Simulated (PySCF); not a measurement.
Gas-phase reaction: 4 SnH2F2 → 2 SnF3 + H2 + 2 SnH3F

Computed with PySCF and rigid-rotor harmonic-oscillator thermochemistry at 1 bar. † marks an energy on the PBE0/def2-TZVP geometry and frequencies. MP2 and CCSD(T) freeze the core. Open shells (unrestricted): SnF3 (multiplicity 2); the rest are closed-shell singlets. Sn: scalar-relativistic def2 core potential, no spin-orbit coupling. SnH2F2, SnF3, SnH3F: computed as isolated molecules; such fragments, hydroxides, amides, oligomers or adducts are transient or little studied in the gas. MP2 isn't extrapolated to the basis-set limit; its ΔH°(298 K) is 208.1 kJ in def2-SVP and 211.0 kJ in def2-TZVPP. CCSD(T) isn't extrapolated to the basis-set limit; its ΔH°(298 K) is 213.3 kJ in def2-SVP and 213.4 kJ in def2-TZVPP. The harmonic model lacks anharmonicity and excited electronic states, which grow with temperature; levels with a mode under 35 cm⁻¹ are left out.

ΔH° and ΔS° at 298 K: BLYP/def2-TZVP† 137 kJ, 123 J/K; CCSD(T)/def2-TZVPP† 213 kJ, 123 J/K; M06-2X/def2-TZVP† 185 kJ, 123 J/K; MP2/def2-SVP† 208 kJ, 123 J/K.

**Question.** With the heat capacities included, give log10 K (1 bar) at 600, 800, 1000, 1200, 1800 K from BLYP/def2-TZVP†, CCSD(T)/def2-TZVPP†, M06-2X/def2-TZVP†, MP2/def2-SVP†.

**Answer.** 
| T (K) | BLYP/def2-TZVP† | CCSD(T)/def2-TZVPP† | M06-2X/def2-TZVP† | MP2/def2-SVP† |
|---|---|---|---|---|
| 600 | -5.4 | -12.1 | -9.6 | -11.6 |
| 800 | -2.4 | -7.4 | -5.6 | -7.1 |
| 1000 | -0.6 | -4.6 | -3.1 | -4.3 |
| 1200 | 0.5 | -2.8 | -1.5 | -2.5 |
| 1800 | 2.4 | 0.2 | 1.0 | 0.4 |
